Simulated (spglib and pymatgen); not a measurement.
Space group Im-3m (No. 229); a = b = c = 8.8667 Å, α = β = γ = 90.00°

| atom | site | symmetry | x | y | z |
|---|---|---|---|---|---|
| Tb | 12e | 4m.m | 0.0000 | 0.0000 | 0.2934 |
| Al | 8c | .-3m | 0.2500 | 0.2500 | 0.2500 |
| Ni | 24h | m.m2 | 0.0000 | 0.3342 | 0.3342 |

List all atoms of the conventional cell.

44 atoms, in fractional coordinates:

| atom | x | y | z |
|---|---|---|---|
| Tb | 0.0000 | 0.0000 | 0.2934 |
| Tb | 0.0000 | 0.0000 | 0.7066 |
| Tb | 0.0000 | 0.2934 | 0.0000 |
| Tb | 0.0000 | 0.7066 | 0.0000 |
| Tb | 0.2066 | 0.5000 | 0.5000 |
| Tb | 0.2934 | 0.0000 | 0.0000 |
| Tb | 0.5000 | 0.2066 | 0.5000 |
| Tb | 0.5000 | 0.5000 | 0.2066 |
| Tb | 0.5000 | 0.5000 | 0.7934 |
| Tb | 0.5000 | 0.7934 | 0.5000 |
| Tb | 0.7066 | 0.0000 | 0.0000 |
| Tb | 0.7934 | 0.5000 | 0.5000 |
| Al | 0.2500 | 0.2500 | 0.2500 |
| Al | 0.2500 | 0.2500 | 0.7500 |
| Al | 0.2500 | 0.7500 | 0.2500 |
| Al | 0.2500 | 0.7500 | 0.7500 |
| Al | 0.7500 | 0.2500 | 0.2500 |
| Al | 0.7500 | 0.2500 | 0.7500 |
| Al | 0.7500 | 0.7500 | 0.2500 |
| Al | 0.7500 | 0.7500 | 0.7500 |
| Ni | 0.0000 | 0.3342 | 0.3342 |
| Ni | 0.0000 | 0.3342 | 0.6658 |
| Ni | 0.0000 | 0.6658 | 0.3342 |
| Ni | 0.0000 | 0.6658 | 0.6658 |
| Ni | 0.1658 | 0.1658 | 0.5000 |
| Ni | 0.1658 | 0.5000 | 0.1658 |
| Ni | 0.1658 | 0.5000 | 0.8342 |
| Ni | 0.1658 | 0.8342 | 0.5000 |
| Ni | 0.3342 | 0.0000 | 0.3342 |
| Ni | 0.3342 | 0.0000 | 0.6658 |
| Ni | 0.3342 | 0.3342 | 0.0000 |
| Ni | 0.3342 | 0.6658 | 0.0000 |
| Ni | 0.5000 | 0.1658 | 0.1658 |
| Ni | 0.5000 | 0.1658 | 0.8342 |
| Ni | 0.5000 | 0.8342 | 0.1658 |
| Ni | 0.5000 | 0.8342 | 0.8342 |
| Ni | 0.6658 | 0.0000 | 0.3342 |
| Ni | 0.6658 | 0.0000 | 0.6658 |
| Ni | 0.6658 | 0.3342 | 0.0000 |
| Ni | 0.6658 | 0.6658 | 0.0000 |
| Ni | 0.8342 | 0.1658 | 0.5000 |
| Ni | 0.8342 | 0.5000 | 0.1658 |
| Ni | 0.8342 | 0.5000 | 0.8342 |
| Ni | 0.8342 | 0.8342 | 0.5000 |

Structure: Materials Project mp-1191827, relaxed with DFT. Analysis: spglib and pymatgen, 0.01 Å.
